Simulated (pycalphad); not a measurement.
Computed with pycalphad from the COST 507 light-alloy database (1999), at 1 atm. The data set is of 1999 and partly superseded. Phase fractions are per mole of atoms. Kinetics are ignored, which matters at the lower temperatures.

Give the equilibrium state of Cr-45.1Cu (wt.%) at 327 °C.

BCC_A2, fraction 0.598, with <0.01 Cu wt.%; FCC_A1, fraction 0.402, with >99.99 Cu wt.%.

Give the equilibrium state of Cr-45.1Cu (wt.%) at 1127 °C.

BCC_A2, fraction 0.588, with <0.01 Cu wt.%; LIQUID, fraction 0.412, with 98.1 Cu wt.%.

FCC_A1 is fcc; BCC_A2 is bcc.
